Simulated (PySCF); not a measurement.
Gas-phase reaction: Ge2H6 + C2H6 = 2 CH3GeH3

Computed with PySCF and rigid-rotor harmonic-oscillator thermochemistry at 1 bar. † marks an energy on the PBE0/def2-TZVP geometry and frequencies; other levels use their own. MP2 freezes the core. All species are closed-shell singlets. B3LYP is the form with VWN-RPA correlation. Ge: all electrons, no relativistic terms. MP2 isn't extrapolated to the basis-set limit; its ΔH°(298 K) is 13.1 kJ in def2-SVP and -0.0 kJ in def2-TZVPP. The harmonic model lacks anharmonicity and excited electronic states, which grow with temperature; levels with a mode under 35 cm⁻¹ are left out. Internal rotation in Ge2H6, C2H6, CH3GeH3 is treated as a harmonic vibration of one conformer, which makes the entropy rough.

| level | ΔE electronic, kJ | ΔH°(298 K), kJ | ΔS°(298 K), J/K | ΔG°(1800 K), kJ |
|---|---|---|---|---|
| B3LYP/def2-TZVP† | 20 | 15 | 11 | -12 |
| MP2/def2-TZVPP† | 5 | 0 | 11 | -26 |
| PBE/def2-SVP | 27 | 21 | 11 | -4 |
| PBE/def2-TZVP† | 22 | 17 | 11 | -10 |
| PBE0/def2-QZVP† | 21 | 15 | 11 | -11 |
| r2SCAN/def2-TZVP† | 17 | 12 | 11 | -14 |
| LDA/def2-TZVP† | 23 | 18 | 11 | -9 |
| ωB97M-V/def2-TZVP† | 14 | 9 | 11 | -18 |
| ωB97X-V/def2-TZVP† | 15 | 9 | 11 | -17 |
ΔH° is lowest at MP2/def2-TZVPP† and highest at PBE/def2-SVP. No reference value is set beside these.
